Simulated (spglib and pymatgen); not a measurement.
The cell below is in an arbitrary setting: basis, origin, orientation and order of atoms are not standard.

```yaml
crystal:
  lattice:
    - [1.99336, 1.99336, -4.78175]
    - [-1.99336, 1.99336, -4.78175]
    - [-1.99336, 1.99336, 4.78175]
  atoms:
    - { symbol: Fe, position: [0.84801, 0.76562, 0.92433] }
    - { symbol: Fe, position: [0.84801, 0.26562, 0.42433] }
    - { symbol: Si, position: [0.34801, 0.65608, 0.53387] }
    - { symbol: Si, position: [0.34801, 0.37516, 0.81479] }
    - { symbol: Sm, position: [0.34801, 0.01562, 0.17433] }
```

### Question
What is the symmetry of this crystal? Give space group, standard cell and sites.

### Answer
Tetragonal, point group 4/mmm, Pearson symbol tI10; the primitive cell holds 5 atoms. Sites, in one of the equivalent choices of origin:

Space group I4/mmm (No. 139); a = b = 3.987 Å, c = 9.563 Å, α = β = γ = 90.00°

```
atom  site  symmetry       x       y       z
----  ----  --------  ------  ------  ------
Sm      2a     4/mmm  0.0000  0.0000  0.0000
Fe      4d      -4m2  0.0000  0.5000  0.2500
Si      4e       4mm  0.0000  0.0000  0.3595
```

Coordinates from mp-567859 of the Materials Project (computed, not measured). (spglib and pymatgen; tolerance 0.01 Å.)
